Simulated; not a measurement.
Dissociation curve of SiH, doublet.

- ROHF/aug-cc-pVTZ
- UHF/aug-cc-pVTZ
- UMP2 = unnamed code with MP2 on UHF/aug-cc-pVTZ, frozen core
- UCCSD = CCSD on UHF/aug-cc-pVTZ, frozen core
- UCCSD(T) = CCSD(T) on UHF/aug-cc-pVTZ, frozen core
- CASSCF(5,5)/aug-cc-pVTZ
- MRCISD+Q = FIC MRCISD+Q on CASSCF(5,5)/aug-cc-pVTZ, frozen core
- NEVPT2 = SC NEVPT2 on CASSCF(5,5)/aug-cc-pVTZ, frozen core run with an electronic-structure code
- NEVPT4(SD) = FIC NEVPT4(SD) on CASSCF(5,5)/aug-cc-pVTZ, frozen core
- UCCSDT = CCSDT on UHF/aug-cc-pVTZ, frozen core
- UCCSDT(Q) = CCSDT(Q) on UHF/aug-cc-pVTZ, frozen core run with an electronic-structure code
- UKS-PBE0 = unrestricted PBE0/aug-cc-pVTZ
- UKS-B3LYP = unrestricted B3LYP/aug-cc-pVTZ
- UKS-PBE = unrestricted PBE/aug-cc-pVTZ
- FCI = full CI/aug-cc-pVTZ, frozen core

All curves are set to zero at 1.53 Å and compared with full CI in the same basis at 1.53, 1.62, 1.70, 1.80, 1.91, 2.07, 2.26, 2.53, 2.82, 3.11, 3.52, 4.11, 4.84 Å.

Question: Order the methods by the spread of their error (largest minus smallest) over these points.

Answer: UCCSDT(Q) has the smallest spread and UHF the largest. In order (kJ/mol): UCCSDT(Q) 0.61, MRCISD+Q 0.99, UCCSDT 1.52, NEVPT4(SD) 4.50, UKS-PBE 9.67, UCCSD(T) 9.85, UKS-B3LYP 10.80, NEVPT2 14.43, UCCSD 15.37, UKS-PBE0 18.50, CASSCF(5,5) 31.31, UMP2 53.19, ROHF 92.65, UHF 101.35.

Errors against full CI at some of the points (kJ/mol):

| method | 1.91 Å | 2.26 Å | 3.11 Å | 4.11 Å | 4.84 Å |
|---|---|---|---|---|---|
| UCCSDT(Q) | 0.0 | 0.0 | 0.0 | 0.2 | -0.3 |
| MRCISD+Q | 0.2 | 0.1 | -0.5 | -0.8 | -0.8 |
| UCCSDT | 0.1 | 0.3 | 1.1 | 0.3 | -0.4 |
| NEVPT4(SD) | -0.8 | -1.6 | -3.6 | -4.4 | -4.5 |
| UKS-PBE | -7.7 | -8.6 | 0.3 | -1.6 | -2.2 |
| UCCSD(T) | 0.6 | 2.6 | 8.3 | 0.4 | -0.5 |
| UKS-B3LYP | -0.9 | 2.5 | 7.8 | 9.1 | 9.9 |
| NEVPT2 | -3.6 | -6.6 | -11.7 | -14.1 | -14.4 |
| UCCSD | 2.0 | 7.0 | 9.0 | -1.2 | -2.2 |
| UKS-PBE0 | 0.1 | 7.1 | 5.6 | -3.2 | -4.1 |
| CASSCF(5,5) | -6.6 | -12.5 | -24.6 | -30.5 | -31.3 |
| UMP2 | 6.1 | 34.4 | -0.2 | -17.5 | -18.8 |
| ROHF | 11.1 | 29.3 | 92.6 | 65.0 | 62.8 |
| UHF | 11.1 | 15.3 | -58.9 | -81.5 | -83.4 |

The unrestricted determinant behind UHF, UMP2, UCCSD, UCCSD(T), UCCSDT, UCCSDT(Q) is spin-contaminated at 1.01 to 1.36, 2.26 to 4.84 Å (<S²> up to 1.8, against 0.75 for a pure doublet). The unrestricted determinant behind UKS-PBE0 is spin-contaminated at 2.53 to 4.84 Å (<S²> up to 1.8, against 0.75 for a pure doublet). The unrestricted determinant behind UKS-B3LYP is spin-contaminated at 2.53 to 4.84 Å (<S²> up to 1.7, against 0.75 for a pure doublet). The unrestricted determinant behind UKS-PBE is spin-contaminated at 2.82 to 4.84 Å (<S²> up to 1.8, against 0.75 for a pure doublet).
